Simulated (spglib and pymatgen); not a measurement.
## Er$_{2}$Pt structure problem

```
CELL_PARAMETERS angstrom
      7.04075     0.00000     0.00000
      0.00000     4.70729     0.00000
      0.00000     0.00000     8.66975
ATOMIC_POSITIONS crystal
  Er 0.64334 0.25000 0.91932
  Er 0.35666 0.75000 0.08068
  Er 0.85666 0.75000 0.41932
  Er 0.14334 0.25000 0.58068
  Er 0.50920 0.25000 0.33301
  Er 0.49080 0.75000 0.66699
  Er 0.99080 0.75000 0.83301
  Er 0.00920 0.25000 0.16699
  Pt 0.24122 0.25000 0.90741
  Pt 0.75878 0.75000 0.09259
  Pt 0.25878 0.75000 0.40741
  Pt 0.74122 0.25000 0.59259
```

Task: Convert this structure to an XYZ file.

Result: 
```xyz
12
Lattice="7.0407 0.0000 0.0000 0.0000 4.7073 0.0000 0.0000 0.0000 8.6697" Properties=species:S:1:pos:R:3 pbc="T T T"
Er     4.5296     1.1768     7.9703
Er     2.5112     3.5305     0.6995
Er     6.0315     3.5305     3.6354
Er     1.0092     1.1768     5.0344
Er     3.5851     1.1768     2.8871
Er     3.4556     3.5305     5.7826
Er     6.9760     3.5305     7.2220
Er     0.0648     1.1768     1.4478
Pt     1.6984     1.1768     7.8670
Pt     5.3424     3.5305     0.8027
Pt     1.8220     3.5305     3.5321
Pt     5.2187     1.1768     5.1376
```

Coordinates from mp-30610 of the Materials Project (computed, not measured). (spglib and pymatgen; tolerance 0.01 Å.)
